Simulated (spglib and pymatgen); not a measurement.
BaNaSmWO6: a form to analyse

Consider the following.

```yaml
crystal:
  lattice:
    - [0.00000, 4.25872, 4.25872]
    - [4.25872, 0.00000, 4.25872]
    - [4.25872, 4.25872, 0.00000]
  atoms:
    - { symbol: Na, position: [0.75000, 0.75000, 0.75000] }
    - { symbol: Ba, position: [0.25000, 0.25000, 0.25000] }
    - { symbol: Sm, position: [0.00000, 0.00000, 0.00000] }
    - { symbol: W, position: [0.50000, 0.50000, 0.50000] }
    - { symbol: O, position: [0.72957, 0.27043, 0.27043] }
    - { symbol: O, position: [0.72957, 0.72957, 0.27043] }
    - { symbol: O, position: [0.27043, 0.72957, 0.72957] }
    - { symbol: O, position: [0.27043, 0.27043, 0.72957] }
    - { symbol: O, position: [0.27043, 0.72957, 0.27043] }
    - { symbol: O, position: [0.72957, 0.27043, 0.72957] }
```

Question: Find the space group, the conventional cell and the occupied Wyckoff positions.

Answer: Cubic, point group -43m, Pearson symbol cF40; the primitive cell holds 10 atoms. Sites, in one of the equivalent choices of origin:

Space group F-43m (No. 216); a = b = c = 8.5174 Å, α = β = γ = 90.00°

```tsv
atom	site	symmetry	x	y	z
Na	4c	-43m	0.2500	0.2500	0.2500
Ba	4d	-43m	0.7500	0.7500	0.7500
Sm	4a	-43m	0.0000	0.0000	0.0000
W	4b	-43m	0.5000	0.5000	0.5000
O	24f	2.mm	0.0000	0.0000	0.2704
```

Coordinates from mp-1516529 of the Materials Project (computed, not measured). Worked out with spglib and pymatgen to 0.01 Å.
